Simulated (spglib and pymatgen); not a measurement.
Consider the following.

```
CELL_PARAMETERS angstrom
      7.44477     0.00000     0.00000
      0.00000     9.49128     0.00000
      0.00000     0.00000     6.03516
ATOMIC_POSITIONS crystal
  Ge 0.50000 0.00000 0.00000
  Ge 0.00000 0.50000 0.50000
  S  0.56937 0.24293 0.50000
  S  0.43063 0.75707 0.50000
  S  0.06937 0.25707 0.00000
  S  0.93063 0.74293 0.00000
  F  0.36578 0.91521 0.21136
  F  0.63422 0.08479 0.78864
  F  0.63422 0.08479 0.21136
  F  0.36578 0.91521 0.78864
  F  0.86578 0.58479 0.28864
  F  0.13422 0.41521 0.71136
  F  0.13422 0.41521 0.28864
  F  0.86578 0.58479 0.71136
  F  0.97151 0.84798 0.81052
  F  0.02849 0.15202 0.18948
  F  0.02849 0.15202 0.81052
  F  0.97151 0.84798 0.18948
  F  0.47151 0.65202 0.68948
  F  0.52849 0.34798 0.31052
  F  0.52849 0.34798 0.68948
  F  0.47151 0.65202 0.31052
  F  0.65049 0.85058 0.00000
  F  0.34951 0.14942 0.00000
  F  0.15049 0.64942 0.50000
  F  0.84951 0.35058 0.50000
  F  0.61915 0.82544 0.50000
  F  0.38085 0.17456 0.50000
  F  0.11915 0.67456 0.00000
  F  0.88085 0.32544 0.00000
```

### Question
Reduce this cell to its standard setting and name the space group.

### Answer
Orthorhombic, point group mmm, Pearson symbol oP30; the primitive cell holds 30 atoms. Sites, in one of the equivalent choices of origin:

Space group Pnnm (No. 58); a = 7.4448 Å, b = 9.4913 Å, c = 6.0352 Å, α = β = γ = 90.00°

```csv
atom,site,symmetry,x,y,z
Ge,2d,..2/m,0.5000,0.0000,0.0000
S,4g,..m,0.0694,0.2571,0.0000
F,8h,1,0.1342,0.4152,0.2886
F,8h,1,0.0285,0.1520,0.1895
F,4g,..m,0.3495,0.1494,0.0000
F,4g,..m,0.1191,0.6746,0.0000
```

Coordinates from mp-28291 of the Materials Project (computed, not measured). (spglib and pymatgen; tolerance 0.01 Å.)
